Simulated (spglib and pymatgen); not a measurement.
Space group Pmma (No. 51); a = 9.8000 Å, b = 8.8228 Å, c = 7.6971 Å, α = β = γ = 90.00°

```
atom  site  symmetry       x       y       z
----  ----  --------  ------  ------  ------
La      2f       mm2  0.2500  0.5000  0.6781
La      4k       m..  0.2500  0.2503  0.1610
Ga      8l         1  0.5745  0.2323  0.1820
Ga      2e       mm2  0.7500  0.0000  0.1320
Ga      4i       .m.  0.0604  0.0000  0.3404
Ga      4k       m..  0.2500  0.1546  0.5492
Ga      4j       .m.  0.0802  0.5000  0.3450
Ga      2b     .2/m.  0.0000  0.5000  0.0000
Os      4h       .2.  0.5000  0.2561  0.5000
Os      2a     .2/m.  0.0000  0.0000  0.0000
```

### Question
Decompose the zone-centre vibrations into irreducible representations and say which are IR or Raman active.

### Answer
Point group mmm, 36 atoms in the primitive cell, 108 modes. Γ = 14Ag + 9B1g + 12B2g + 13B3g + 10Au + 19B1u + 14B2u + 17B3u. Acoustic: B1u + B2u + B3u. IR active: 18B1u + 13B2u + 16B3u. Raman active: 14Ag + 9B1g + 12B2g + 13B3g. Silent: 10Au. (Labels as in phonopy's character tables, standard setting.)

Coordinates from mp-1211555 of the Materials Project (computed, not measured). Analysis: spglib and pymatgen, 0.01 Å.
